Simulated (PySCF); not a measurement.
Gas-phase reaction: Al + 3 HCl + N ⇌ AlCl₃.NH₃

Computed with PySCF and rigid-rotor harmonic-oscillator thermochemistry at 1 bar. † marks an energy on the PBE0/def2-TZVP geometry and frequencies; other levels use their own. 6-31G* has spherical d functions here. Open shells (unrestricted): Al (multiplicity 2, electronic degeneracy 6), N (multiplicity 4); the rest are closed-shell singlets. Spin-orbit splitting is ignored; it lowers the true energy and changes the entropy of Al. B3LYP is the form with VWN-RPA correlation. Adducts (AlCl₃.NH₃) have no counterpoise correction, and HF, PBE, BLYP, B3LYP and PBE0 lack dispersion. The harmonic model lacks anharmonicity and excited electronic states, which grow with temperature; levels with a mode under 35 cm⁻¹ are left out. Soft modes under 120 cm⁻¹ make the harmonic entropy rough for AlCl₃.NH₃.

```tsv
level	ΔE electronic, kJ	ΔH°(298 K), kJ	ΔS°(298 K), J/K	ΔG°(1200 K), kJ
B3LYP/6-31G*	-1336	-1287	-502	-683
B3LYP/def2-TZVP†	-1321	-1273	-506	-664
HF/6-31G*	-1062	-1010	-510	-395
M06-2X/def2-TZVP†	-1388	-1341	-506	-732
PBE0/def2-SVP†	-1385	-1338	-506	-729
ωB97M-V/def2-TZVP†	-1380	-1332	-506	-723
```
ΔH° is lowest at M06-2X/def2-TZVP† and highest at HF/6-31G*. No reference value is set beside these.
